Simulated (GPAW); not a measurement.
**Screening of a field by 2H-HfI2 monolayer**

Wanted: the out-of-plane polarisability of 2H-HfI2 monolayer.

Method: GPAW, PAW setups; layer in a repeated cell with vacuum, relaxation of atoms and in-plane cell, in the first sound run; inputs show where later runs differ, in GPAW 26.7.0.

This is a report of a sequence of runs, with most program output left out.

### Step 1. The starting structure

The cell holds 3 atoms: 2 I and 1 Hf. Cell: a = 4.049 Å, b = 4.049 Å, c = 21.988 Å, α = 90.0°, β = 90.0°, γ = 120.0°. Vacuum lies along c.

### Step 2. Relaxation

The atoms are relaxed first, since the surface dipole, and with it the work function, follows the positions of the outer layers.

File run.py:

```python
import json
import numpy as np
from ase import Atoms
from ase.filters import FrechetCellFilter
from ase.optimize import BFGS
from gpaw import GPAW, PW

slab = Atoms(
    ['I', 'Hf', 'I'],
    positions=[
        [-0.00000, 2.33775, 9.00000],
        [0.00000, 0.00000, 10.99379],
        [-0.00000, 2.33775, 12.98757]],
    cell=[[4.0491, 0.0, 0.0], [-2.02455, 3.50662, 0.0], [0.0, 0.0, 21.9876]],
    pbc=[True, True, True])

slab.calc = GPAW(mode=PW(600), xc='PBE', kpts={'size': (9, 9, 1), 'gamma': True},
                 occupations={'name': 'fermi-dirac', 'width': 0.05}, nbands='160%',
                 convergence={'density': 1e-05}, maxiter=200,
                 symmetry={'tolerance': 1e-3}, txt='slab.txt')
result = {}
# The in-plane cell is free; stress needs a cell that repeats along all three vectors
path = []
opt = BFGS(FrechetCellFilter(slab, mask=[1, 1, 0, 0, 0, 1]), maxstep=0.2)
opt.attach(lambda: path.append((slab.get_potential_energy(), slab.positions.tolist(), slab.get_forces().tolist())))
result['relaxed'] = bool(opt.run(fmax=0.02, steps=45))
result['path'] = path
result['cell'] = slab.cell.tolist()
print('in-plane lattice', slab.cell.cellpar().round(4)[[0, 1, 5]])
energy = slab.get_potential_energy()
fermi = slab.calc.get_fermi_level()
v = slab.calc.get_electrostatic_potential().mean((0, 1)) - fermi
n = slab.calc.get_pseudo_density().mean((0, 1))
L = slab.cell[2, 2]
z = np.arange(len(v)) * L / len(v)
low, high = slab.positions[:, 2].min(), slab.positions[:, 2].max()
below, above = np.interp([low - 6.8, high + 6.8], z, v)
slopes = [np.interp(x, z, np.gradient(v, z)) for x in (low - 6.8, high + 6.8)]
eps = np.array([[slab.calc.get_eigenvalues(k, s) for k in range(len(slab.calc.get_ibz_k_points()))]
                for s in range(slab.calc.get_number_of_spins())]) - fermi
top, bottom = eps[eps < 0].max(), eps[eps > 0].min()
dipole = slab.get_dipole_moment()[2]
print(f'energy {energy:.4f} eV, Fermi level {fermi:.4f} eV, dipole {dipole:.5f} e A')
print(f'potential 6.8 A off the faces, from the Fermi level: lower {below:.4f} eV, upper {above:.4f} eV')
print(f'slope of the potential there: lower {slopes[0]:.5f}, upper {slopes[1]:.5f} eV/A')
print(f'nearest levels on the mesh: {top:.4f} and {bottom:.4f} eV')
print('magnetic moment', round(slab.get_magnetic_moment(), 3))
result.update(energy=energy, fermi=fermi, dipole=dipole, below=below, above=above, slopes=slopes, edges=[top, bottom],
              z=z.tolist(), v=v.tolist(), n=n.tolist(), positions=slab.positions.tolist(),
              forces=slab.get_forces(apply_constraint=False).tolist(), moments=slab.get_magnetic_moments().tolist())
json.dump(result, open('result.json', 'w'))
```

The run is started by

```sh
OMP_NUM_THREADS=1 OPENBLAS_NUM_THREADS=1 python run.py
```

Run time: 5.2 min. Hardware: 1 thread of AMD EPYC 7B13 (Zen 3), shared host; peak memory 0.39 GiB.

Numbers from this step:

```yaml
dipole_along_the_normal: -2.63e-4 e·Å
levels_nearest_the_fermi_level_on_the_mesh: -0.3647, 0.4404 eV from the Fermi level
```

The electrostatic potential energy of an electron (without an applied field's), less the Fermi level, planar mean by z:

```
z (Å)  electrostatic potential energy of an electron (without an applied field's), less the Fermi level, planar mean (eV)
    0                                                                                                                2.86
    1                                                                                                                2.86
    2                                                                                                                2.86
    3                                                                                                                2.86
    4                                                                                                                2.85
    5                                                                                                                2.85
    6                                                                                                                2.84
    7                                                                                                                2.69
    8                                                                                                             -0.0322
    9                                                                                                               -20.2
   10                                                                                                               -4.53
   11                                                                                                               -16.6
   12                                                                                                               -4.55
   13                                                                                                               -20.2
   14                                                                                                              0.0636
   15                                                                                                                2.70
   16                                                                                                                2.85
   17                                                                                                                2.86
   18                                                                                                                2.86
   19                                                                                                                2.86
   20                                                                                                                2.86
   21                                                                                                                2.86
```

The pseudo valence density, planar mean oscillates, so the rows of the table below give means over windows of 1 Å about each position, cut where the curve ends. Its maxima inside the range that stand out by 2 % of the span (Å: e/Å³): 8.6: 0.306, 9.5: 0.351, 10.9: 0.848, 12.5: 0.351, 13.4: 0.306. Its minima: 9.0: 0.160, 10.0: 0.271, 12.0: 0.271, 13.0: 0.160.

The pseudo valence density, planar mean by z; means over each step:

z (Å), pseudo valence density, planar mean (e/Å³) and a bar:
```
        5      0.000 
        6      0.001 
        7      0.011 
        8      0.146 ######
        9      0.245 ###########
       10      0.321 ##############
       11      0.672 ##############################
       12      0.320 ##############
       13      0.245 ###########
       14      0.142 ######
       15      0.010 
       16      0.001 
       17      0.000
```

The relaxation lowered the energy of the cell by 0.416 eV (energies extrapolated to zero smearing; the optimiser's log prints free energies). The largest force left on a free atom is 2.5e-4 eV/Å.

### Step 3. Plane waves, PBE

The work function is the vacuum plateau of the electrostatic potential less the Fermi level; a dipole layer lets the two faces have plateaus of their own.

This step: GPAW, PAW setups; slab in vacuum (GPAW 26.7.0).

The cell differs from the one that the last finished run ended in (c 21.988 → 21.900 Å).

run.py: that of step 2 with these lines changed.

```diff
@@ -3,4 +3,2 @@
 from ase import Atoms
-from ase.filters import FrechetCellFilter
-from ase.optimize import BFGS
 from gpaw import GPAW, PW
@@ -10,21 +8,14 @@
     positions=[
-        [-0.00000, 2.33775, 9.00000],
-        [0.00000, 0.00000, 10.99379],
-        [-0.00000, 2.33775, 12.98757]],
-    cell=[[4.0491, 0.0, 0.0], [-2.02455, 3.50662, 0.0], [0.0, 0.0, 21.9876]],
-    pbc=[True, True, True])
+        [0.00000, 2.17711, 9.00000],
+        [-0.00000, 0.00000, 10.94996],
+        [0.00000, 2.17711, 12.89990]],
+    cell=[[3.77086, -0.0, 0.0], [-1.88543, 3.26565, 0.0], [0.0, 0.0, 21.8999]],
+    pbc=[True, True, False])
 
-slab.calc = GPAW(mode=PW(600), xc='PBE', kpts={'size': (9, 9, 1), 'gamma': True},
+slab.calc = GPAW(mode=PW(400), xc='PBE', kpts={'size': (9, 9, 1), 'gamma': True},
                  occupations={'name': 'fermi-dirac', 'width': 0.05}, nbands='160%',
                  convergence={'density': 1e-05}, maxiter=200,
+                 poissonsolver={'dipolelayer': 'xy'},
                  symmetry={'tolerance': 1e-3}, txt='slab.txt')
 result = {}
-# The in-plane cell is free; stress needs a cell that repeats along all three vectors
-path = []
-opt = BFGS(FrechetCellFilter(slab, mask=[1, 1, 0, 0, 0, 1]), maxstep=0.2)
-opt.attach(lambda: path.append((slab.get_potential_energy(), slab.positions.tolist(), slab.get_forces().tolist())))
-result['relaxed'] = bool(opt.run(fmax=0.02, steps=45))
-result['path'] = path
-result['cell'] = slab.cell.tolist()
-print('in-plane lattice', slab.cell.cellpar().round(4)[[0, 1, 5]])
 energy = slab.get_potential_energy()
```

Wall time 20 s (1 thread); peak memory 0.21 GiB.

This step gave:

- dipole along the normal: 1.79e-4 e·Å
- levels nearest the Fermi level on the mesh: -0.3649, 0.4406 eV from the Fermi level
- upper work function: 2.855 eV
- lower work function: 2.856 eV
- upper ionisation energy: 3.220 eV

The electrostatic potential energy of an electron (without an applied field's), less the Fermi level, planar mean by z:

```csv
z (Å),"electrostatic potential energy of an electron (without an applied field's), less the Fermi level, planar mean (eV)"
0,2.86
1,2.86
2,2.86
3,2.86
4,2.86
5,2.85
6,2.84
7,2.67
8,-0.439
9,-20.3
10,-4.52
11,-16.4
12,-4.65
13,-19.6
14,0.384
15,2.72
16,2.85
17,2.85
18,2.85
19,2.86
20,2.86
21,2.86
```

The pseudo valence density, planar mean oscillates, so the rows of the table below give means over windows of 1.15 Å about each position, cut where the curve ends. Its maxima inside the range that stand out by 2 % of the span (Å: e/Å³): 8.6: 0.309, 9.6: 0.351, 11.1: 0.838, 12.3: 0.351, 13.3: 0.309. Its minima: 9.0: 0.153, 10.0: 0.269, 11.9: 0.269, 12.9: 0.153.

Table of pseudo valence density, planar mean by z; means over each step:

z (Å), pseudo valence density, planar mean (e/Å³) and a bar:
```
     5.17      0.000 
     6.33      0.002 
     7.47      0.052 ##
     8.62      0.230 ###########
     9.77      0.308 ###############
    10.92      0.635 ##############################
    12.07      0.311 ###############
    13.22      0.236 ###########
    14.37      0.059 ###
    15.52      0.002 
    16.67      0.000 
    17.82      0.000
```

The layer is gapped, so the Fermi level lies somewhere inside the gap, set by smearing and numerics, and these work functions are no property of the material; the band edges below the vacuum level are. The potential is flat to 4.3e-5 eV/Å where it is read, so the vacuum is wide enough.

### Step 4. Field on

A uniform field along the normal polarises the slab; the atoms stay fixed, so this is the electronic response alone.

run.py: that of step 3 with these lines changed.

```diff
@@ -4,2 +4,3 @@
 from gpaw import GPAW, PW
+from gpaw.external import ConstantElectricField
 
@@ -18,2 +19,3 @@
                  poissonsolver={'dipolelayer': 'xy'},
+                 external=ConstantElectricField(-0.2, [0, 0, 1]),
                  symmetry={'tolerance': 1e-3}, txt='slab.txt')
```

Elapsed: 66 s, on 1 thread; peak memory 0.3 GiB.

Numbers from this step:

```
dipole along the normal                                         : -0.08492 e·Å
levels nearest the Fermi level on the mesh                      : -0.3633, 0.4389 eV from the Fermi level
potential below the slab, the applied field's own ramp left out : 2.238 eV from the Fermi level
potential above the slab, the applied field's own ramp left out : 3.487 eV from the Fermi level
```

The electrostatic potential energy of an electron (without an applied field's), less the Fermi level, planar mean by z:

```
z (Å)  electrostatic potential energy of an electron (without an applied field's), less the Fermi level, planar mean (eV)
  0.0                                                                                                                2.86
  0.5                                                                                                                2.24
  1.0                                                                                                                2.24
  1.5                                                                                                                2.24
  2.0                                                                                                                2.24
  2.5                                                                                                                2.24
  3.0                                                                                                                2.24
  3.5                                                                                                                2.24
  4.0                                                                                                                2.24
  4.5                                                                                                                2.24
  5.0                                                                                                                2.24
  5.5                                                                                                                2.24
  6.0                                                                                                                2.23
  6.5                                                                                                                2.20
  7.0                                                                                                                2.07
  7.5                                                                                                                1.51
  8.0                                                                                                              -0.967
  8.5                                                                                                               -9.94
  9.0                                                                                                               -20.7
  9.5                                                                                                               -10.7
 10.0                                                                                                               -4.68
 10.5                                                                                                               -10.5
 11.0                                                                                                               -16.4
 11.5                                                                                                               -8.40
 12.0                                                                                                               -4.45
 12.5                                                                                                               -12.8
 13.0                                                                                                               -19.3
 13.5                                                                                                               -6.42
 14.0                                                                                                               0.929
 14.5                                                                                                                2.87
 15.0                                                                                                                3.33
 15.5                                                                                                                3.44
 16.0                                                                                                                3.47
 16.5                                                                                                                3.48
 17.0                                                                                                                3.48
 17.5                                                                                                                3.49
 18.0                                                                                                                3.49
 18.5                                                                                                                3.49
 19.0                                                                                                                3.49
 19.5                                                                                                                3.49
 20.0                                                                                                                3.49
 20.5                                                                                                                3.49
 21.0                                                                                                                3.49
 21.5                                                                                                                3.47
```

The dipole is now -0.0849 e Å, against 1.8e-4 in the run without a field.

(Continued in part 2 of 2.)

[Logs are printed without paths, hosts, clocks, repeated set-up lines and the standing remarks that a program may print on its own settings, such as how far it seeks lower states.]

[Hosts, paths, dates, database ids (printed as entryN), source tags and the programs' standing remarks are cut or masked in the printed files.]
